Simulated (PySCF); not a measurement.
Gas-phase reaction: SnHCl₃ ⇌ SnCl₂ + HCl

Computed with PySCF (xtb for GFN2) and rigid-rotor harmonic-oscillator thermochemistry at 1 bar. † marks an energy on the PBE0/def2-TZVP geometry and frequencies; other levels use their own. CCSD(T) freezes the core. All species are closed-shell singlets. B3LYP is the form with VWN-RPA correlation. Sn: scalar-relativistic def2 core potential, no spin-orbit coupling. SnHCl₃: computed as isolated molecules; such fragments, hydroxides, amides, oligomers or adducts are transient or little studied in the gas. CCSD(T) isn't extrapolated to the basis-set limit; its ΔH°(298 K) is 46.8 kJ in def2-SVP and 42.3 kJ in def2-TZVPP. The harmonic model lacks anharmonicity and excited electronic states, which grow with temperature; levels with a mode under 35 cm⁻¹ are left out. Soft modes under 120 cm⁻¹ make the harmonic entropy rough for SnHCl₃, SnCl₂.

```csv
level,"ΔE electronic, kJ","ΔH°(298 K), kJ","ΔS°(298 K), J/K","ΔG°(1200 K), kJ"
B3LYP/def2-TZVP†,11,9,147,-161
CCSD(T)/def2-TZVPP†,44,42,147,-128
GFN2-xTB,-94,-93,138,-249
PBE/def2-SVP,25,24,146,-144
PBE/def2-TZVP†,20,19,147,-151
PBE0/def2-TZVP,39,37,147,-133
LDA/def2-TZVP†,50,49,147,-122
```
ΔH° is lowest at GFN2-xTB and highest at LDA/def2-TZVP†. No reference value is set beside these.
